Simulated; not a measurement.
**Bands, cutoff and cost in G0W0 for SnH (chair-type functionalised monolayer)**

Aim: see how the G0W0 gap of SnH (chair-type functionalised monolayer) on PBEsol moves with empty bands and screening cutoff, and what each rung costs.

Calculated with an electronic-structure code; G0W0 on PBEsol, plane waves, PAW; PAW set soft_1.

## Step 1: The starting structure

The cell holds 4 atoms: 2 Sn and 2 H. Its edges and angles: a = 4.632 Å, b = 4.632 Å, c = 31.800 Å, α = 90.0°, β = 90.0°, γ = 120.0°. Vacuum lies along c.

The structure was relaxed with PBEsol. The runs that relaxed it are not among those shown. The Coulomb interaction is cut off across the vacuum.

## Step 2: 188 empty bands, screening to 27 eV

G0W0 replaces the xc potential by the self-energy, built once from these orbitals. Only a window of levels is corrected, while the sums run over the empty bands that the input names. This step takes PAW set soft_1 files.

The input, input.yaml:

```yaml
crystal:
  lattice:
    - [4.6321156755, 0.0, 0.0]
    - [-2.3160578378, 4.0115298483, 0.0]
    - [0.0, 0.0, 31.8]
  atoms:
    - { symbol: Sn, position: [0.3333333333, 0.6666666667, 0.5129995773] }
    - { symbol: Sn, position: [0.6666666667, 0.3333333333, 0.4870004227] }
    - { symbol: H, position: [0.3333333333, 0.6666666667, 0.5673340556] }
    - { symbol: H, position: [0.6666666667, 0.3333333333, 0.4326659444] }
  periodic: [true, true, false]
kpoints:
  mp_grid: { grid: [3, 3, 1] }
hamiltonian:
  xc: pbesol
  pseudopotentials: { kind: paw, paw: { folder: soft_1 }, xc_functional: pbe }
scf:
  occupations: { method: fixed }
gw:
  n_empty_bands: 188
  ecut_chi: 27.0
  qp_bands: [v2, c2]
  qp_kpoints: band_edges
  screening: { model: contour_deformation }
```

Run with:

```bash
$ dft run input.yaml --threads 8 --pin off --max-ram 17510MiB --backend cpu --events-out ev --progress --plain --runs-dir out
```

Numbers of over 12 decimals in the logs are rounded to 6 here.

The program printed:

```text
Engine: dft, aarch64-unknown-linux-gnu
Pseudopotentials: kind: paw
Pseudopotential: Sn, paw, valence charge 14, recommended cutoff 420 eV (normal), soft_1/Sn.paw
Pseudopotential: H, paw, valence charge 1, recommended cutoff 420 eV (normal), soft_1/H.paw
Functional definition: PBEsol
  exchange = pbesol_x
  correlation = pbesol_c
Crystal: 4 atoms, lattice volume = 590.903 Å³
Basis set: ecut = 420 eV, 11597 PW (Γ)
Bands: 19, of which v1, the nominal top of the filled ones, is band 15 counted from 1 (14 counted from 0)
Symmetry: 12 space group operations
Space group: P-3m1 (ITA 164), of the structure as read, at distance tolerance 8.4e-5 Å
k-points: 3 of 9
Non-local potential: Sn, projectors of the file, l = 0: 2, l = 1: 2, l = 2: 2, l = 3: 1
Non-local potential: H, projectors of the file, l = 0: 2, l = 1: 1
PAW form: soft (Blöchl's): semilocal exchange-correlation on the pseudo side does not see the compensation charge
PAW frozen core: Sn, regenerated for the run's functional, and the local potential with it (the file was generated under x = pbe(κ = 0.804, μ = 0.219515), c = pbe(β = 0.066725))
PAW one-centre angular grid: Sn, 590 points (default); XC on 64 Gauss nodes
PAW one-centre angular grid: H, 110 points (default); XC on 64 Gauss nodes
Initial density: superposition of atomic densities (neutral atoms: chi_scale 0, normalization atom)
Initial wavefunctions: pseudopotential atomic-orbital guess
Functional: x = pbesol(κ = 0.804, μ = 0.123457), c = pbesol(β = 0.046)
SCF iter   1: F=—  HF=-11930.263817 eV  |F-HF|=—  |Δ(HF+E_count)|=         —  Δρ=1.70e-2  dr2=1.74e0  ethr=3.10e-3  ⟨swp⟩=6.0  Hψ=280  notcnv=0  defer=6
preconditioner: auto → Resta (q_TF=auto, 1.660 Å⁻¹)  ε∞=1.4  [insulator: Δε(μ)=0.670 eV  Ē_g=8.164 eV  n_scr=46 (ndim 8)  ℏωp=4.8 eV  f_vac=0.788  ε∞_Penn≈1.4  vacuum switching on, ρ_ref=4.8e-3 e/Å³]
SCF iter   2: F=—  HF=-11929.782655 eV  |F-HF|=—  |Δ(HF+E_count)|=   4.81e-1  Δρ=6.07e-3  dr2=2.53e-1  ethr=3.10e-3  ⟨swp⟩=3.0  Hψ=110  notcnv=0  defer=4
SCF iter   3: F=—  HF=-11929.717959 eV  |F-HF|=—  |Δ(HF+E_count)|=   6.47e-2  Δρ=1.13e-3  dr2=8.34e-3  ethr=8.45e-4  ⟨swp⟩=3.0  Hψ=87  notcnv=0  defer=4
SCF iter   4: F=—  HF=-11929.717207 eV  |F-HF|=—  |Δ(HF+E_count)|=   7.52e-4  Δρ=3.24e-4  dr2=5.02e-4  ethr=2.78e-5  ⟨swp⟩=4.0  Hψ=141  notcnv=0  defer=5
SCF iter   5: F=—  HF=-11929.717638 eV  |F-HF|=—  |Δ(HF+E_count)|=   4.31e-4  Δρ=8.76e-5  dr2=4.10e-5  ethr=1.67e-6  ⟨swp⟩=3.0  Hψ=115  notcnv=0  defer=5
SCF iter   6: F=—  HF=-11929.717639 eV  |F-HF|=—  |Δ(HF+E_count)|=   7.53e-7  Δρ=2.23e-5  dr2=2.45e-6  ethr=1.37e-7  ⟨swp⟩=2.7  Hψ=103  notcnv=0  defer=6
SCF iter   7: F=-11929.717640 eV  HF=-11929.717640 eV  |F-HF|=5.45e-8  |Δ(HF+E_count)|=   6.22e-7  Δρ=3.05e-6  dr2=4.79e-8  ethr=3.33e-10  ⟨swp⟩=13.0  Hψ=384  notcnv=0
SCF 1 converged in 7 iterations: F = -11929.717640 eV  dr2 = 4.79e-8
  greatest PAW one-centre occupation: 0.991 electrons in one spin orbital (limit 2), on the Sn atom at site 1 (counted from 0), in its partial waves of l = 2
NSCF: frozen V_eff on 3 k-points
G₀W₀ screening: q 1/3
[... further progress lines ...]
NSCF: frozen V_eff on 1 k-points
SCF converged after 7 iterations
Free energy (F): -11929.717640 eV
Harris-Foulkes:  -11929.717640 eV  (|F-HF|=5.45e-8)
Internal energy: -11929.717640 eV  (E = F + TS)
E sigma→0 (E₀):  -11929.717640 eV
Fermi energy:    -4.857268 eV
--- Per-component energies (eV) ---
  E_band       = -603.334980
  E_kinetic    = 362.915889
  E_local      = -33258.157708  (includes V_loc(G=0)·N_el)
  E_nonlocal   = 295.006023
  E_hartree    = 16415.176311
  E_xc         = -264.917881
  E_vxc        = -181.105079  (∫ρ·V_xc dr)
  E_paw        = -8595.197524  (= ΣΔE_a)
  E_vpaw       = -652.350889  (= ΣTr[D̂ρ^β])
  E_aug_tail   = -0.001158  (compensation charges beyond the density's cutoff)
  E_ewald      = 13114.888730
  E_core_change = 0.569679  (= ΣΔE_core)
  E_smearing   = -0.000000  (= −TS)
  E_closure    = 0.000000  (closes the sum)
  Σ components = -11929.717640   (vs F -11929.717640, Δ=0.00e0)
--- Band table (eV) ---
  k-point 0: bands = [... 11 lower, -10.2244, -7.0367, -4.8573, -4.8573, -4.2805, -1.4034, -1.4034, -1.3274]
  k-point 1: bands = [... 11 lower, -10.8486, -7.7287, -7.2060, -5.8939, -3.1372, -1.1915, -0.7803, 0.4405]
  k-point 2: bands = [... 11 lower, -12.1470, -7.5223, -7.5223, -7.4502, -0.9659, -0.9659, -0.9270, 0.6289]
--- G₀W₀: contour deformation, 7 samples at zero and on the imaginary axis and 2 off it, 9 q-points, 188 empty bands' worth ---
  eigenvalues of the whole cell's RPA ε∞ on this k-mesh (on a slab, of 1 + 4πα/V) = 1.1213, 46.0540, 46.0540; static W/v taken at q = 0 is 0.251479
  bands read: the sum over 203 bands ends inside a degenerate multiplet in 1 slot, whose members it reads at an even weight; the widest, k=2: bands 203 to 204 (counted from 1) at 1/2 each
  gw.qp_kpoints: band_edges: 2 of 3 stored k-points solved, in 1 pass; an edge of the gap read off the rows below is read off those points alone
    valence top: of the k-points left out ik 2 came nearest to being solved in a further pass, in band 14 (counted from 1, as in the quasiparticle table): it holds the edge there only if its correction is more favourable than any solved in that band by at least 2.665 eV; those differ by 0.502 eV
    conduction bottom: of the k-points left out ik 2 came nearest to being solved in a further pass, in band 16 (counted from 1, as in the quasiparticle table): it holds the edge there only if its correction is more favourable than any solved in that band by at least 3.075 eV; those differ by 0.240 eV
    ik  band        ε_KS         Σx   Σc(E_QP)       V_xc       Z   E_QP_lin       E_QP  E_QP is
     0    14     -4.8573   -14.5046     1.7517   -13.0451  0.6667    -4.5712    -4.5650  root
     0    15     -4.8573   -14.5046     1.7517   -13.0451  0.6667    -4.5712    -4.5650  root
     0    16     -4.2805    -9.4084    -3.3497   -13.4165  0.6702    -3.5690    -3.6221  root
     0    17     -1.4034    -7.1013    -3.8477   -11.4190  0.6511    -0.9041    -0.9333  root
     1    14     -7.2060   -15.2197     2.9659   -12.0439  0.6349    -7.4209    -7.4159  root
     1    15     -5.8939   -14.0005     1.9617   -12.2332  0.6550    -5.7025    -5.6996  root
     1    16     -3.1372    -7.2228    -3.5088   -11.1503  0.6681    -2.6985    -2.7185  root
     1    17     -1.1915    -5.3995    -3.5443    -9.3027  0.6574    -0.8165    -0.8327  root
```

It took 7.8 s on 8 threads of Arm Neoverse V1, shared host; peak memory 1.2 GiB; 53 s of CPU time.

The column dr2 measures how far the density is from self-consistency, as an energy; F and HF (Harris–Foulkes) agree once it is small.

Numbers from this step:

```yaml
bands_summed: 203
plane_waves_in_the_screening_matrix: 153
q_points_in_the_mesh: 9
g0w0_gap_on_the_mesh: 0.9429 eV
k_of_the_valence_top: 0, 0, 0
k_of_the_conduction_bottom: 0, 0, 0
starting_gap_on_the_mesh: 0.5767 eV
z_at_the_valence_top: 0.6667
z_at_the_conduction_bottom: 0.6702
least_direct_g0w0_gap_on_the_computed_points: 0.9429 eV
```

The gap on the mesh goes from 0.58 eV to 0.94 eV, a correction of +0.37 eV. Between the two edge states, bare exchange in place of the xc potential would open the gap by 5.47 eV, and correlation takes back 5.10 eV.

## Step 3: 532 empty bands, screening to 54 eV

Another rung: the empty bands reach about as high as the screening cutoff, so the two stay in balance.

input.yaml: that of step 2 with these lines changed.

```diff
@@ -19,4 +19,4 @@
 gw:
-  n_empty_bands: 188
-  ecut_chi: 27.0
+  n_empty_bands: 532
+  ecut_chi: 54.0
   qp_bands: [v2, c2]
```

The program printed:

```text
[...]
Crystal: 4 atoms, lattice volume = 590.903 Å³
Basis set: ecut = 420 eV, 11597 PW (Γ)
Bands: 19, of which v1, the nominal top of the filled ones, is band 15 counted from 1 (14 counted from 0)
Symmetry: 12 space group operations
[...]
k-points: 3 of 9
[...]
SCF iter   1: F=—  HF=-11930.263817 eV  |F-HF|=—  |Δ(HF+E_count)|=         —  Δρ=1.70e-2  dr2=1.74e0  ethr=3.10e-3  ⟨swp⟩=6.0  Hψ=280  notcnv=0  defer=6
[...]
SCF iter   7: F=-11929.717640 eV  HF=-11929.717640 eV  |F-HF|=5.45e-8  |Δ(HF+E_count)|=   6.22e-7  Δρ=3.05e-6  dr2=4.79e-8  ethr=3.33e-10  ⟨swp⟩=13.0  Hψ=384  notcnv=0
SCF 1 converged in 7 iterations: F = -11929.717640 eV  dr2 = 4.79e-8
[...]
NSCF: frozen V_eff on 3 k-points
G₀W₀ screening: q 1/3
[... further progress lines ...]
[...]
SCF converged after 7 iterations
Free energy (F): -11929.717640 eV
[...]
Internal energy: -11929.717640 eV  (E = F + TS)
E sigma→0 (E₀):  -11929.717640 eV
Fermi energy:    -4.857268 eV
[...]
--- Band table (eV) ---
  k-point 0: bands = [... 11 lower, -10.2244, -7.0367, -4.8573, -4.8573, -4.2805, -1.4034, -1.4034, -1.3274]
  k-point 1: bands = [... 11 lower, -10.8486, -7.7287, -7.2060, -5.8939, -3.1372, -1.1915, -0.7803, 0.4405]
  k-point 2: bands = [... 11 lower, -12.1470, -7.5223, -7.5223, -7.4502, -0.9659, -0.9659, -0.9270, 0.6289]
[...]
0    14     -4.8573   -14.5046     1.3926   -13.0451  0.6620    -4.9245    -4.9241  root
     0    15     -4.8573   -14.5046     1.3926   -13.0451  0.6620    -4.9245    -4.9241  root
     0    16     -4.2805    -9.4084    -3.6420   -13.4165  0.6676    -3.9006    -3.9144  root
     0    17     -1.4034    -7.1013    -4.0766   -11.4190  0.6494    -1.1562    -1.1622  root
     1    14     -7.2060   -15.2197     2.7674   -12.0439  0.6289    -7.6363    -7.6144  root
     1    15     -5.8939   -14.0005     1.6448   -12.2332  0.6514    -6.0177    -6.0164  root
     1    16     -3.1372    -7.2228    -3.7262   -11.1503  0.6668    -2.9322    -2.9360  root
     1    17     -1.1915    -5.3995    -3.6999    -9.3027  0.6570    -0.9840    -0.9883  root
```

Elapsed: 38 s, on 8 threads; peak memory 3.7 GiB; 4.2 min of CPU time.

This step gave:

```
bands summed                                 : 547
plane waves in the screening matrix          : 537
q-points in the mesh                         : 9
G0W0 gap on the mesh                         : 1.010 eV
k of the valence top                         : 0, 0, 0
k of the conduction bottom                   : 0, 0, 0
starting gap on the mesh                     : 0.5767 eV
Z at the valence top                         : 0.6620
Z at the conduction bottom                   : 0.6676
least direct G0W0 gap on the computed points : 1.010 eV
```

Against the run with 3×3×1 mesh, 188 empty bands, screening to 27 eV, PAW set soft_1 files, the gap moves by +0.07 eV.

## Step 4: 1145 empty bands, screening to 90 eV

input.yaml: that of step 3 with these lines changed.

```diff
@@ -18,5 +18,6 @@
   occupations: { method: fixed }
+  convergence: { dr2_threshold: 1.0e-10 }
 gw:
-  n_empty_bands: 532
-  ecut_chi: 54.0
+  n_empty_bands: 1145
+  ecut_chi: 90.0
   qp_bands: [v2, c2]
```

The program printed:

```text
[...]
Crystal: 4 atoms, lattice volume = 590.903 Å³
Basis set: ecut = 420 eV, 11597 PW (Γ)
Bands: 19, of which v1, the nominal top of the filled ones, is band 15 counted from 1 (14 counted from 0)
Symmetry: 12 space group operations
[...]
k-points: 3 of 9
[...]
0    16     -4.2806    -9.4084    -3.8424   -13.4165  0.6664    -4.1125    -4.1148  root
     0    17     -1.4036    -7.1013    -4.2089   -11.4190  0.6487    -1.2936    -1.2947  root
     1    14     -7.2062   -15.2197     2.6236   -12.0440  0.6263    -7.8125    -7.7582  root
     1    15     -5.8940   -14.0005     1.4804   -12.2332  0.6504    -6.1890    -6.1809  root
     1    16     -3.1372    -7.2229    -3.8682   -11.1503  0.6659    -3.0777    -3.0780  root
     1    17     -1.1916    -5.3997    -3.8132    -9.3028  0.6571    -1.1009    -1.1016  root
[key lines of the parts left out:]
SCF converged after 10 iterations
Free energy (F): -11929.717640 eV
Fermi energy:    -4.857380 eV
```

The job ended after 2.9 min (8 threads; peak memory 9.8 GiB).

Numbers from this step:

```
bands summed                                 : 1160
plane waves in the screening matrix          : 1177
G0W0 gap on the mesh                         : 0.9985 eV
k of the valence top                         : 0, 0, 0
k of the conduction bottom                   : 0, 0, 0
starting gap on the mesh                     : 0.5768 eV
least direct G0W0 gap on the computed points : 0.9985 eV
```

Against the run with 3×3×1 mesh, 532 empty bands, screening to 54 eV, PAW set soft_1 files, the gap moves by −0.011 eV.

## Step 5: 2104 empty bands, screening to 135 eV

input.yaml: that of step 4 with these lines changed.

```diff
@@ -18,6 +18,5 @@
   occupations: { method: fixed }
-  convergence: { dr2_threshold: 1.0e-10 }
 gw:
-  n_empty_bands: 1145
-  ecut_chi: 90.0
+  n_empty_bands: 2104
+  ecut_chi: 135.0
   qp_bands: [v2, c2]
```

The program printed:

```text
[...]
Crystal: 4 atoms, lattice volume = 590.903 Å³
Basis set: ecut = 420 eV, 11597 PW (Γ)
Bands: 19, of which v1, the nominal top of the filled ones, is band 15 counted from 1 (14 counted from 0)
Symmetry: 12 space group operations
[...]
k-points: 3 of 9
[...]
0    16     -4.2805    -9.4084    -3.9570   -13.4165  0.6659    -4.2293    -4.2295  root
     0    17     -1.4034    -7.1013    -4.2892   -11.4190  0.6474    -1.3747    -1.3748  root
     1    14     -7.2060   -15.2197     2.5254   -12.0439  0.6253    -7.9181    -7.8564  root
     1    15     -5.8939   -14.0005     1.3895   -12.2332  0.6499    -6.2871    -6.2718  root
     1    16     -3.1372    -7.2228    -3.9504   -11.1503  0.6655    -3.1600    -3.1601  root
     1    17     -1.1915    -5.3995    -3.8818    -9.3027  0.6538    -1.1701    -1.1701  root
[key lines of the parts left out:]
SCF converged after 7 iterations
Free energy (F): -11929.717640 eV
Fermi energy:    -4.857268 eV
```

It took 11 min on 8 threads; peak memory 8.6 GiB.

This step gave:

| Quantity | Value |
| --- | --- |
| bands summed | 2119 |
| plane waves in the screening matrix | 2155 |
| G0W0 gap on the mesh | 0.9884 eV |
| k of the valence top | 0, 0, 0 |
| k of the conduction bottom | 0, 0, 0 |
| starting gap on the mesh | 0.5767 eV |
| least direct G0W0 gap on the computed points | 0.9884 eV |

Against the run with 3×3×1 mesh, 1145 empty bands, screening to 90 eV, PAW set soft_1 files, the gap moves by −0.010 eV.

## Step 6: Changing the k mesh: 6×6×1 mesh, 532 empty bands, screening to 54 eV, PAW set soft_1 files

Only the mesh changes. It samples the long-range screening, which converges on its own terms. Bands and cutoff differ from the step before, so it is read against an earlier run that matches them.

input.yaml: that of step 5 with these lines changed.

```diff
@@ -12,3 +12,3 @@
 kpoints:
-  mp_grid: { grid: [3, 3, 1] }
+  mp_grid: { grid: [6, 6, 1] }
 hamiltonian:
@@ -19,4 +19,4 @@
 gw:
-  n_empty_bands: 2104
-  ecut_chi: 135.0
+  n_empty_bands: 532
+  ecut_chi: 54.0
   qp_bands: [v2, c2]
```

The program printed:

```text
[...]
Crystal: 4 atoms, lattice volume = 590.903 Å³
Basis set: ecut = 420 eV, 11597 PW (Γ)
Bands: 19, of which v1, the nominal top of the filled ones, is band 15 counted from 1 (14 counted from 0)
Symmetry: 12 space group operations
[...]
k-points: 7 of 36
[...]
1    17     -1.3856    -6.6052    -3.5890   -10.5598  0.6350    -0.9905    -1.0200  root
[...]
4    14     -7.2513   -15.3019     2.7413   -12.0288  0.6016    -7.8644    -7.7831  root
     4    15     -6.2085   -13.3313     1.2436   -11.8340  0.6163    -6.4744    -6.4622  root
     4    16     -1.9922    -8.5644    -3.8006   -12.8028  0.6184    -1.5052    -1.5544  root
     4    17     -1.5411    -5.9688    -3.4582    -9.7222  0.6343    -1.2262    -1.2460  root
[key lines of the parts left out:]
SCF converged after 7 iterations
Free energy (F): -11930.017724 eV
Fermi energy:    -4.930090 eV
```

It took 2.2 min on 8 threads; peak memory 7.9 GiB; 17 min of CPU time.

Numbers from this step:

- bands summed: 547
- plane waves in the screening matrix: 537
- G0W0 gap on the mesh: 1.172 eV
- k of the valence top: 0, 0, 0
- k of the conduction bottom: 0, 0, 0
- starting gap on the mesh: 0.6027 eV
- least direct G0W0 gap on the computed points: 1.172 eV

Against the run with 3×3×1 mesh, 532 empty bands, screening to 54 eV, PAW set soft_1 files, the gap moves by +0.16 eV, while the start moved by +0.03 eV.

## Step 7: The runs together

Times are wall times on 8 threads of Arm Neoverse V1, shared host, good to a factor of about two.

| mesh | files | frequency | bands summed | cutoff (eV) | start (eV) | G0W0 (eV) | time | host memory (GiB) |
| --- | --- | --- | --- | --- | --- | --- | --- | --- |
| 3×3×1 | PAW set soft_1 | contour deformation | 203 | 27 | 0.577 | 0.943 | 7.8 s | 1.2 |
| 3×3×1 | PAW set soft_1 | contour deformation | 547 | 54 | 0.577 | 1.010 | 38 s | 3.7 |
| 3×3×1 | PAW set soft_1 | contour deformation | 1160 | 90 | 0.577 | 0.998 | 2.9 min | 9.8 |
| 3×3×1 | PAW set soft_1 | contour deformation | 2119 | 135 | 0.577 | 0.988 | 11 min | 8.6 |
| 6×6×1 | PAW set soft_1 | contour deformation | 547 | 54 | 0.603 | 1.172 | 2.2 min | 7.9 |

The parts of the quasiparticle energy at the two band edges (eV; QP = start + Σx + Σc − Vxc):

```
       run               edge  start      Σx     Σc     Vxc     Z     QP
 203 bands        valence top  -4.86  -14.50   1.75  -13.05  0.67  -4.57
 203 bands  conduction bottom  -4.28   -9.41  -3.35  -13.42  0.67  -3.62
 547 bands        valence top  -4.86  -14.50   1.39  -13.05  0.66  -4.92
 547 bands  conduction bottom  -4.28   -9.41  -3.64  -13.42  0.67  -3.91
1160 bands        valence top  -4.86  -14.50   1.20  -13.05  0.66  -5.11
1160 bands  conduction bottom  -4.28   -9.41  -3.84  -13.42  0.67  -4.11
2119 bands        valence top  -4.86  -14.50   1.10  -13.05  0.66  -5.22
2119 bands  conduction bottom  -4.28   -9.41  -3.96  -13.42  0.67  -4.23
```

## Step 8: Summary of results

```json
{"203 bands, 27 eV": "0.943 eV", "547 bands, 54 eV": "1.010 eV", "1160 bands, 90 eV": "0.998 eV", "2119 bands, 135 eV": "0.988 eV", "estimated limit in bands and cutoff": "0.98 eV", "mesh and start": "3×3×1, PBEsol"}
```

A line in one over the bands through the two highest rungs gives 0.98 eV, −0.01 eV from the top rung; the pair below gives 0.99 eV, in fair agreement. The rungs stand 0.03 eV (203 bands), 0.03 eV (547 bands), 0.02 eV (1160 bands) and 0.01 eV (2119 bands) from it. From 203 to 2119 bands the gap moves by +0.05 eV while the time grows 83-fold. Σc changes by −0.65 eV at the valence top and −0.61 eV at the conduction bottom, so the levels themselves move more than the gap between them. On the 6×6×1 mesh in place of 3×3×1 the gap differs by +0.16 eV, of which +0.03 eV is already in the start. The cheapest rung within 0.1 eV of this estimate is that with 203 bands (7.8 s). The mesh in the plane is coarse for a sheet; gap and any exciton binding can still move on denser ones. The many-body steps are scalar-relativistic: spin-orbit coupling is not in them.

[Paths, hosts, dates, memory and timing lines, banners, echoed tables and standing remarks are left out of the program output.]

[Logs are printed without paths, hosts, clocks, repeated set-up lines and the standing remarks that a program may print on its own settings, such as how far it seeks lower states.]

[Runs of the session that timed out or met a known fault of the program may be left out.]

[Cells called generated may have been cut or substituted from an entry of the Crystallography Open Database or the Materials Project.]

[Hosts, paths, dates, database ids (printed as entryN), source tags and the programs' standing remarks are cut or masked in the printed files.]
